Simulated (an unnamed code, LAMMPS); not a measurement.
# A vacancy of Ba at several sites of glassy 62GeO2-38BaO (mol %) (76 atoms), part 3 of 4

Aim: make a vacancy of Ba at several sites of glassy 62GeO2-38BaO (mol %) (76 atoms), relax each, and compare their energies.

unnamed code; Kohn-Sham DFT, PBE, PAW (set soft_2), plane waves.

The cell: 18 Ge, 11 Ba and 47 O. The quench rate of 20 K/ps far exceeds what a furnace or splat quench reaches. The starting topology of bonds comes from the classical model. Only the Γ point is sampled, in a cell whose shortest periodic width is 11 Å. No spin–orbit coupling is included.

So far. Step 6 (Vacancy of Ba, site Ba27): The relaxation converged after 13 steps, 1.38 eV below its start, with a largest force component of 0.034 eV/Å.

## (7) Vacancy of Ba, site Ba22

The site has 7 bonded neighbours (O7) at 2.81 Å on average. 

File input.yaml:

```yaml
crystal:
  lattice:
    - [10.76622, 0.0, 0.0]
    - [0.0, 10.76622, 0.0]
    - [0.0, 0.0, 10.76622]
  atoms:
    [... atom lines 1 to 18 left out ...]
    - { symbol: Ba, position: [0.53589, 0.72445, 0.73689] }
    - { symbol: Ba, position: [0.03714, 0.37374, 0.01036] }
    - { symbol: Ba, position: [0.39312, 0.26445, 0.47892] }
    - { symbol: Ba, position: [0.96587, 0.40777, 0.34919] }
    - { symbol: Ba, position: [0.94964, 0.73726, 0.52634] }
    - { symbol: Ba, position: [0.23217, 0.1226, 0.77316] }
    - { symbol: Ba, position: [0.83939, 0.04729, 0.79032] }
    [... atom lines 26 to 75 left out ...]
magnetization:
  spin_polarized: true
kpoints:
  mp_grid: { grid: [1, 1, 1] }
hamiltonian:
  xc: pbe
scf:
  occupations: { method: fermi_dirac, width: 0.025 }
  lower_state_search: "off"
output:
  forces: true
  eigenvalues: true
relax:
  f_tol: 0.05
  max_steps: 90
```

On the command line:

```
$ dft run input.yaml --threads 4 --pin off --max-ram 8192MiB --backend cpu --events-out ev --progress --plain --runs-dir out
```

Numbers of over 12 decimals in the logs are rounded to 6 here.

What it wrote:

```text
[...]
Crystal: 75 atoms, lattice volume = 1247.929 Å³
Basis set: ecut = 420 eV, 24303 PW (Γ), exchange–correlation on 144×144×144 points (8 copies of the dense FFT grid, shifted against one another)
Bands: 395, of which v1, the nominal top of the filled ones, is band 317 counted from 1 (316 counted from 0)
Symmetry: 1 space group operations
[...]
k-points: 1
[...]
Starting moments: Σ|m| = 4.2 μB on 7 of 75 sites
[...]
SCF iter   1: F=—  HF=-163530.877589 eV  |F-HF|=—  |Δ(HF+E_count)|=         —  Δρ=3.68e-2 (↑3.45e-2 ↓3.68e-2)  dr2=9.62e1  dr2_m=1.39e0  M=1.995 μB ∫|m|=2.836 μB  β_m=0.30  ethr=3.10e-3  ⟨swp⟩=7.0  Hψ=3661  notcnv=0  defer=101
[...]
SCF iter   4: F=—  HF=-163505.099577 eV  |F-HF|=—  |Δ(HF+E_count)|=    5.18e0  Δρ=2.12e-2 (↑1.06e-2 ↓2.12e-2)  dr2=1.63e1  dr2_m=8.80e-1  M=2.000 μB ∫|m|=2.516 μB  β_m=0.30  ethr=3.10e-3  ⟨swp⟩=4.5  Hψ=1894  notcnv=0  defer=138
[...]
SCF iter  10: F=—  HF=-163502.429944 eV  |F-HF|=—  |Δ(HF+E_count)|=   1.07e-1  Δρ=7.10e-3 (↑2.98e-3 ↓7.10e-3)  dr2=2.12e0  dr2_m=8.82e-2  M=1.988 μB ∫|m|=2.237 μB  β_m=0.30  ethr=4.68e-4  ⟨swp⟩=3.0  Hψ=790  notcnv=0  defer=140
[...]
SCF iter  12: F=—  HF=-163502.287839 eV  |F-HF|=—  |Δ(HF+E_count)|=   6.39e-3  Δρ=5.28e-3 (↑2.02e-3 ↓5.28e-3)  dr2=1.19e0  dr2_m=5.40e-2  M=1.998 μB ∫|m|=2.216 μB  β_m=0.26  ethr=2.15e-4  ⟨swp⟩=3.0  Hψ=727  notcnv=0  defer=140
[...]
SCF iter  40: F=-163502.291786 eV  HF=-163502.291797 eV  |F-HF|=1.07e-5  |Δ(HF+E_count)|=   8.21e-9  Δρ=2.81e-5 (↑4.57e-6 ↓2.81e-5)  dr2=1.40e-5  dr2_m=2.33e-6  M=1.996 μB ∫|m|=2.198 μB  β_m=0.34  ethr=2.65e-9  ⟨swp⟩=2.0  Hψ=2149  notcnv=0
SCF iter  41: F=-163502.291792 eV  HF=-163502.291796 eV  |F-HF|=4.07e-6  |Δ(HF+E_count)|=   8.90e-7  Δρ=1.53e-5 (↑3.63e-6 ↓1.53e-5)  dr2=5.68e-6  dr2_m=7.27e-7  M=1.996 μB ∫|m|=2.198 μB  ethr=2.21e-9  ⟨swp⟩=2.0  Hψ=2020  notcnv=0
SCF 1 converged in 41 iterations: F = -163502.291792 eV  dr2 = 5.68e-6
[...]
relax step   1: F+E_penalty+E_count = -163502.29179160 eV  Δ(F+E_penalty+E_count) = +0.000e0 eV  max|allowed force component| = 1.444e0 eV/Å  Δτ_max = 0.0000 Å  (41 SCF iters, dr2 threshold 6.25e-5 eV, accepted)
[... from here on, the SCF cycles and remarks between the steps are left out ...]
relax step   2: F+E_penalty+E_count = -163502.86923674 eV  Δ(F+E_penalty+E_count) = -5.774e-1 eV  max|allowed force component| = 6.610e-1 eV/Å  Δτ_max = 0.1948 Å  (22 SCF iters, dr2 threshold 1.00e-4 eV, accepted)
relax step   3: F+E_penalty+E_count = -163503.19039725 eV  Δ(F+E_penalty+E_count) = -3.212e-1 eV  max|allowed force component| = 4.521e-1 eV/Å  Δτ_max = 0.1887 Å  (32 SCF iters, dr2 threshold 2.73e-5 eV, accepted)
relax step   4: F+E_penalty+E_count = -163503.33107859 eV  Δ(F+E_penalty+E_count) = -1.407e-1 eV  max|allowed force component| = 4.250e-1 eV/Å  Δτ_max = 0.1152 Å  (21 SCF iters, dr2 threshold 4.29e-5 eV, accepted)
relax step   5: F+E_penalty+E_count = -163503.40638979 eV  Δ(F+E_penalty+E_count) = -7.531e-2 eV  max|allowed force component| = 2.920e-1 eV/Å  Δτ_max = 0.0913 Å  (19 SCF iters, dr2 threshold 8.45e-5 eV, accepted)
relax step   6: F+E_penalty+E_count = -163503.45957728 eV  Δ(F+E_penalty+E_count) = -5.319e-2 eV  max|allowed force component| = 2.820e-1 eV/Å  Δτ_max = 0.0739 Å  (16 SCF iters, dr2 threshold 4.03e-5 eV, accepted)
relax step   7: F+E_penalty+E_count = -163503.50242545 eV  Δ(F+E_penalty+E_count) = -4.285e-2 eV  max|allowed force component| = 5.122e-1 eV/Å  Δτ_max = 0.1545 Å  (16 SCF iters, dr2 threshold 3.76e-5 eV, accepted)
relax step   8: F+E_penalty+E_count = -163503.55976473 eV  Δ(F+E_penalty+E_count) = -5.734e-2 eV  max|allowed force component| = 2.606e-1 eV/Å  Δτ_max = 0.0454 Å  (16 SCF iters, dr2 threshold 1.00e-4 eV, accepted)
relax step   9: F+E_penalty+E_count = -163503.59722311 eV  Δ(F+E_penalty+E_count) = -3.746e-2 eV  max|allowed force component| = 1.239e-1 eV/Å  Δτ_max = 0.0608 Å  (14 SCF iters, dr2 threshold 1.76e-5 eV, accepted)
relax step  10: F+E_penalty+E_count = -163503.60604357 eV  Δ(F+E_penalty+E_count) = -8.820e-3 eV  max|allowed force component| = 1.416e-1 eV/Å  Δτ_max = 0.0358 Å  (19 SCF iters, dr2 threshold 3.47e-6 eV, accepted)
relax step  11: F+E_penalty+E_count = -163503.61456009 eV  Δ(F+E_penalty+E_count) = -8.517e-3 eV  max|allowed force component| = 7.271e-2 eV/Å  Δτ_max = 0.0165 Å  (13 SCF iters, dr2 threshold 4.53e-6 eV, accepted)
relax step  12: F+E_penalty+E_count = -163503.54694763 eV  Δ(F+E_penalty+E_count) = +6.761e-2 eV  max|allowed force component| = 3.549e-1 eV/Å  Δτ_max = 0.2000 Å  (19 SCF iters, rejected (line search))
relax step  13: F+E_penalty+E_count = -163503.62766509 eV  Δ(F+E_penalty+E_count) = -1.310e-2 eV  max|allowed force component| = 8.728e-2 eV/Å  Δτ_max = 0.0609 Å  (21 SCF iters, accepted)
relax step  14: F+E_penalty+E_count = -163503.63205792 eV  Δ(F+E_penalty+E_count) = -4.393e-3 eV  max|allowed force component| = 7.508e-2 eV/Å  Δτ_max = 0.0494 Å  (18 SCF iters, accepted)
relax step  15: F+E_penalty+E_count = -163503.63722017 eV  Δ(F+E_penalty+E_count) = -5.162e-3 eV  max|allowed force component| = 6.237e-2 eV/Å  Δτ_max = 0.0493 Å  (15 SCF iters, dr2 threshold 4.17e-6 eV, accepted)
relax step  16: F+E_penalty+E_count = -163503.64348365 eV  Δ(F+E_penalty+E_count) = -6.263e-3 eV  max|allowed force component| = 5.922e-2 eV/Å  Δτ_max = 0.0484 Å  (14 SCF iters, dr2 threshold 2.68e-6 eV, accepted)
relax step  17: F+E_penalty+E_count = -163503.64630122 eV  Δ(F+E_penalty+E_count) = -2.818e-3 eV  max|allowed force component| = 7.074e-2 eV/Å  Δτ_max = 0.0295 Å  (17 SCF iters, accepted)
relax step  18: F+E_penalty+E_count = -163503.64834751 eV  Δ(F+E_penalty+E_count) = -2.046e-3 eV  max|allowed force component| = 4.361e-2 eV/Å  Δτ_max = 0.0124 Å  (13 SCF iters, dr2 threshold 4.51e-6 eV, accepted)
relax step  19: F+E_penalty+E_count = -163503.64834772 eV  Δ(F+E_penalty+E_count) = -2.108e-7 eV  max|allowed force component| = 4.364e-2 eV/Å  Δτ_max = 0.0000 Å  (6 SCF iters, accepted)
SCF converged after 6 iterations
Magnetization: 1.9982 μB (317.9991 up, 316.0009 down)
Absolute magnetization: 2.2070 μB (∫|ρ↑−ρ↓|, with the PAW one-centre terms)
[...]
Per-site moments (μB) at R_I (Å): [(2.344448772576321e-6, 0.715876), (-0.000622524, 0.713542), (-5.153756271783345e-6, 0.708905), (-5.377182689987305e-6, 0.711992), (-5.485453351850025e-6, 0.709843), [...]
Free energy (F): -163503.648348 eV
[...]
Internal energy: -163503.618241 eV  (E = F + TS)
E sigma→0 (E₀):  -163503.633294 eV
Entropy (-TS):   -0.030106 eV (-0.401 meV/atom)
Fermi energy:    5.290235 eV
[...]
Σ components = -163503.648348   (vs F -163503.648348, Δ=0.00e0)
--- Forces (eV/Å), atoms counted from 1 ---
  atom   1  Ge     0.01452543     0.04364371    -0.00822926
  atom   2  Ge     0.00614124    -0.03569288     0.02652287
  atom   3  Ge    -0.02297681    -0.01789895     0.00160683
  atom   4  Ge     0.02366894    -0.00555823     0.00133066
[...]
atom  75  O      0.01573399     0.01750271     0.00719416
  max |Σ_I F_I| component: 1.61e-5 eV/Å
--- Band table (eV) ---
[...]
--- Relaxed structure (19 steps of the walk, 18 accepted, 0 SCFs on fresh bases) ---
  F+E_penalty+E_count = -163503.64834772 eV   max|allowed force component| = 4.364e-2 eV/Å
  atoms:
    - { symbol: Ge, position: [0.919105, 0.804647, 0.222362] }
    - { symbol: Ge, position: [0.327957, 0.368550, 0.204519] }
    - { symbol: Ge, position: [0.069326, 0.070056, 0.482636] }
    - { symbol: Ge, position: [0.053683, 0.015599, 0.023866] }
[...]
- { symbol: O, position: [0.316387, 0.208359, 0.267714] }
```

Wall time 7.9 min (4 threads of Intel Xeon Platinum 8488C (Sapphire Rapids), shared host); peak memory 3 GiB; 31 min of CPU time.

The relaxation converged after 19 steps, 1.36 eV below its start, with a largest force component of 0.044 eV/Å.

The surroundings of the place of the removed atom, after relaxation: 10 atoms, nearest first, with positions taken from that point. Atoms keep their numbers of the cell before the removal, where the removed atom was number 22.

| atom | x | y | z | distance (Å) | bonds | moment (μB) |
| --- | --- | --- | --- | --- | --- | --- |
| O61 | -0.71 | -2.72 | 0.20 | 2.82 | 2 | 0.02 |
| O45 | 1.46 | -1.56 | 1.86 | 2.83 | 2 | 0.00 |
| O42 | -1.45 | 0.35 | 2.50 | 2.91 | 2 | 0.10 |
| O58 | 0.68 | -1.91 | -2.30 | 3.07 | 3 | 0.00 |
| O56 | 0.74 | 0.64 | -2.92 | 3.08 | 3 | 0.00 |
| O37 | -3.00 | 0.24 | -1.14 | 3.22 | 3 | 0.35 |
| O51 | 2.97 | -0.67 | -1.18 | 3.27 | 3 | 0.05 |
| Ge6 | 0.23 | -2.86 | 1.60 | 3.29 | 4 | 0.00 |
| Ge9 | 2.01 | -0.62 | -2.72 | 3.44 | 5 | 0.00 |
| Ba29 | 0.80 | 1.56 | 3.26 | 3.70 | 6 | 0.00 |

The column of bonds counts only the pairs O-Ge within 2.23 Å, O-Ba within 3.29 Å; other neighbours, such as metal atoms beside each other in a compound, aren't counted, and periodic images can show an atom twice.

The largest move is 0.72 Å, by O37.

## (8) Vacancy of Ba, site Ba25

The site has 7 bonded neighbours (O7) at 2.81 Å on average. 

input.yaml, the sections that differ from step 7:

```yaml
crystal:
  lattice:
    - [10.76622, 0.0, 0.0]
    - [0.0, 10.76622, 0.0]
    - [0.0, 0.0, 10.76622]
  atoms:
    [... atom lines 1 to 21 left out ...]
    - { symbol: Ba, position: [0.53986, 0.34053, 0.83184] }
    - { symbol: Ba, position: [0.96587, 0.40777, 0.34919] }
    - { symbol: Ba, position: [0.94964, 0.73726, 0.52634] }
    - { symbol: Ba, position: [0.83939, 0.04729, 0.79032] }
    - { symbol: Ba, position: [0.56468, 0.86542, 0.2825] }
    - { symbol: Ba, position: [0.21812, 0.70806, 0.14086] }
    - { symbol: Ba, position: [0.63374, 0.50689, 0.16274] }
    [... atom lines 29 to 75 left out ...]
# magnetization, kpoints, hamiltonian, scf, output, relax: as in step 7
```

What it wrote:

```text
[...]
Crystal: 75 atoms, lattice volume = 1247.929 Å³
Basis set: ecut = 420 eV, 24303 PW (Γ), exchange–correlation on 144×144×144 points (8 copies of the dense FFT grid, shifted against one another)
Bands: 395, of which v1, the nominal top of the filled ones, is band 317 counted from 1 (316 counted from 0)
Symmetry: 1 space group operations
[...]
k-points: 1
[...]
Starting moments: Σ|m| = 4.2 μB on 7 of 75 sites
[...]
SCF iter   1: F=—  HF=-163531.852267 eV  |F-HF|=—  |Δ(HF+E_count)|=         —  Δρ=3.72e-2 (↑3.42e-2 ↓3.72e-2)  dr2=1.02e2  dr2_m=1.34e0  M=2.000 μB ∫|m|=2.866 μB  β_m=0.30  ethr=3.10e-3  ⟨swp⟩=8.0  Hψ=3902  notcnv=0  defer=97
[...]
SCF iter   3: F=—  HF=-163510.290242 eV  |F-HF|=—  |Δ(HF+E_count)|=    5.84e0  Δρ=3.01e-2 (↑1.84e-2 ↓3.01e-2)  dr2=3.66e1  dr2_m=1.44e0  M=2.000 μB ∫|m|=2.586 μB  β_m=0.30  ethr=3.10e-3  ⟨swp⟩=3.0  Hψ=1362  notcnv=0  defer=144
[...]
SCF iter  15: F=—  HF=-163502.066476 eV  |F-HF|=—  |Δ(HF+E_count)|=   4.91e-2  Δρ=1.40e-2 (↑2.06e-3 ↓1.40e-2)  dr2=3.88e0  dr2_m=5.49e-1  M=1.996 μB ∫|m|=2.209 μB  β_m=0.30  ethr=3.69e-4  ⟨swp⟩=3.0  Hψ=813  notcnv=0  defer=140
[...]
SCF iter  17: F=—  HF=-163502.097046 eV  |F-HF|=—  |Δ(HF+E_count)|=   4.68e-1  Δρ=1.43e-2 (↑1.78e-3 ↓1.43e-2)  dr2=5.04e0  dr2_m=5.03e-1  M=1.989 μB ∫|m|=2.205 μB  β_m=0.16  ethr=3.69e-4  ⟨swp⟩=3.5  Hψ=1022  notcnv=0  defer=140
[...]
SCF iter  42: F=-163501.948963 eV  HF=-163501.948967 eV  |F-HF|=4.81e-6  |Δ(HF+E_count)|=   5.54e-7  Δρ=1.96e-5 (↑3.37e-6 ↓1.96e-5)  dr2=6.12e-6  dr2_m=1.18e-6  M=1.998 μB ∫|m|=2.194 μB  β_m=0.26  ethr=2.70e-9  ⟨swp⟩=2.0  Hψ=2040  notcnv=0
SCF iter  43: F=-163501.948965 eV  HF=-163501.948967 eV  |F-HF|=2.74e-6  |Δ(HF+E_count)|=   1.40e-9  Δρ=1.46e-5 (↑2.72e-6 ↓1.46e-5)  dr2=3.53e-6  dr2_m=6.95e-7  M=1.998 μB ∫|m|=2.194 μB  ethr=9.66e-10  ⟨swp⟩=1.0  Hψ=1637  notcnv=0
SCF 1 converged in 43 iterations: F = -163501.948965 eV  dr2 = 3.53e-6
[...]
relax step   1: F+E_penalty+E_count = -163501.94896472 eV  Δ(F+E_penalty+E_count) = +0.000e0 eV  max|allowed force component| = 1.302e0 eV/Å  Δτ_max = 0.0000 Å  (43 SCF iters, dr2 threshold 6.25e-5 eV, accepted)
[... from here on, the SCF cycles and remarks between the steps are left out ...]
relax step   2: F+E_penalty+E_count = -163502.46781071 eV  Δ(F+E_penalty+E_count) = -5.188e-1 eV  max|allowed force component| = 5.368e-1 eV/Å  Δτ_max = 0.1928 Å  (24 SCF iters, dr2 threshold 1.00e-4 eV, accepted)
relax step   3: F+E_penalty+E_count = -163502.76112061 eV  Δ(F+E_penalty+E_count) = -2.933e-1 eV  max|allowed force component| = 5.276e-1 eV/Å  Δτ_max = 0.1945 Å  (23 SCF iters, dr2 threshold 1.80e-5 eV, accepted)
relax step   4: F+E_penalty+E_count = -163502.92436779 eV  Δ(F+E_penalty+E_count) = -1.632e-1 eV  max|allowed force component| = 3.371e-1 eV/Å  Δτ_max = 0.1948 Å  (19 SCF iters, dr2 threshold 4.73e-5 eV, accepted)
relax step   5: F+E_penalty+E_count = -163503.04839445 eV  Δ(F+E_penalty+E_count) = -1.240e-1 eV  max|allowed force component| = 3.828e-1 eV/Å  Δτ_max = 0.1954 Å  (16 SCF iters, dr2 threshold 4.64e-5 eV, accepted)
relax step   6: F+E_penalty+E_count = -163503.15805670 eV  Δ(F+E_penalty+E_count) = -1.097e-1 eV  max|allowed force component| = 3.778e-1 eV/Å  Δτ_max = 0.1963 Å  (14 SCF iters, dr2 threshold 5.98e-5 eV, accepted)
relax step   7: F+E_penalty+E_count = -163503.19867893 eV  Δ(F+E_penalty+E_count) = -4.062e-2 eV  max|allowed force component| = 5.114e-1 eV/Å  Δτ_max = 0.1391 Å  (15 SCF iters, dr2 threshold 1.00e-4 eV, accepted)
relax step   8: F+E_penalty+E_count = -163503.27121969 eV  Δ(F+E_penalty+E_count) = -7.254e-2 eV  max|allowed force component| = 2.493e-1 eV/Å  Δτ_max = 0.0657 Å  (10 SCF iters, dr2 threshold 1.00e-4 eV, accepted)
relax step   9: F+E_penalty+E_count = -163503.28437105 eV  Δ(F+E_penalty+E_count) = -1.315e-2 eV  max|allowed force component| = 4.276e-1 eV/Å  Δτ_max = 0.1717 Å  (9 SCF iters, dr2 threshold 1.48e-5 eV, accepted)
relax step  10: F+E_penalty+E_count = -163503.32530410 eV  Δ(F+E_penalty+E_count) = -4.093e-2 eV  max|allowed force component| = 1.868e-1 eV/Å  Δτ_max = 0.0696 Å  (7 SCF iters, dr2 threshold 4.34e-5 eV, accepted)
relax step  11: F+E_penalty+E_count = -163503.33587183 eV  Δ(F+E_penalty+E_count) = -1.057e-2 eV  max|allowed force component| = 1.041e-1 eV/Å  Δτ_max = 0.0237 Å  (7 SCF iters, dr2 threshold 6.67e-6 eV, accepted)
relax step  12: F+E_penalty+E_count = -163503.34257850 eV  Δ(F+E_penalty+E_count) = -6.707e-3 eV  max|allowed force component| = 8.741e-2 eV/Å  Δτ_max = 0.0211 Å  (10 SCF iters, accepted)
relax step  13: F+E_penalty+E_count = -163503.34971387 eV  Δ(F+E_penalty+E_count) = -7.135e-3 eV  max|allowed force component| = 9.090e-2 eV/Å  Δτ_max = 0.0368 Å  (10 SCF iters, accepted)
relax step  14: F+E_penalty+E_count = -163503.35424486 eV  Δ(F+E_penalty+E_count) = -4.531e-3 eV  max|allowed force component| = 5.961e-2 eV/Å  Δτ_max = 0.0380 Å  (7 SCF iters, dr2 threshold 5.82e-6 eV, accepted)
relax step  15: F+E_penalty+E_count = -163503.35683762 eV  Δ(F+E_penalty+E_count) = -2.593e-3 eV  max|allowed force component| = 3.685e-2 eV/Å  Δτ_max = 0.0299 Å  (10 SCF iters, accepted)
SCF converged after 10 iterations
Magnetization: 1.9995 μB (317.9997 up, 316.0003 down)
Absolute magnetization: 2.2402 μB (∫|ρ↑−ρ↓|, with the PAW one-centre terms)
[...]
Per-site moments (μB) at R_I (Å): [(-0.000157001, 0.716350), (-4.379781019175616e-6, 0.718575), (3.4843667450564265e-5, 0.707326), (-0.00175164, 0.722246), (-6.980987672034175e-6, 0.710382), [...]
Free energy (F): -163503.356838 eV
[...]
Internal energy: -163503.356585 eV  (E = F + TS)
E sigma→0 (E₀):  -163503.356711 eV
Entropy (-TS):   -0.000253 eV (-0.003 meV/atom)
Fermi energy:    5.548327 eV
[...]
Σ components = -163503.356838   (vs F -163503.356838, Δ=0.00e0)
--- Forces (eV/Å), atoms counted from 1 ---
  atom   1  Ge    -0.03605372     0.00354421    -0.00757076
  atom   2  Ge     0.01640194     0.01365559     0.03684747
  atom   3  Ge    -0.02102213    -0.01166400    -0.02225805
  atom   4  Ge    -0.00916963    -0.00253169    -0.01620626
[...]
atom  75  O     -0.00260617    -0.01087037    -0.00690536
  max |Σ_I F_I| component: 8.60e-5 eV/Å
--- Band table (eV) ---
[...]
--- Relaxed structure (15 steps of the walk, 15 accepted, 0 SCFs on fresh bases) ---
  F+E_penalty+E_count = -163503.35683762 eV   max|allowed force component| = 3.685e-2 eV/Å
  atoms:
    - { symbol: Ge, position: [0.914834, 0.792231, 0.224155] }
    - { symbol: Ge, position: [0.349704, 0.368669, 0.200535] }
    - { symbol: Ge, position: [0.052256, 0.088793, 0.468445] }
    - { symbol: Ge, position: [0.064948, 0.00286318, 0.036680] }
[...]
- { symbol: O, position: [0.347586, 0.208066, 0.263715] }
```

It took 5.6 min on 4 threads; peak memory 2.9 GiB; 22 min of CPU time.

The relaxation converged after 15 steps, 1.41 eV below its start, with a largest force component of 0.037 eV/Å.

## (9) Vacancy of Ba, site Ba21

The site has 8 bonded neighbours (O8) at 2.76 Å on average. 

Input and log are left out; they have the form of those shown for this kind of step.

Run time: 8.5 min. Hardware: 4 threads of Intel Xeon Platinum 8488C (Sapphire Rapids), shared host; peak memory 3 GiB.

The relaxation converged after 26 steps, 1.52 eV below its start, with a largest force component of 0.036 eV/Å.

[end of part 3 of 4]

[Logs are printed without paths, hosts, clocks, repeated set-up lines and the standing remarks that a program may print on its own settings, such as how far it seeks lower states.]

[Hosts, paths, dates, database ids (printed as entryN), source tags and the programs' standing remarks are cut or masked in the printed files.]
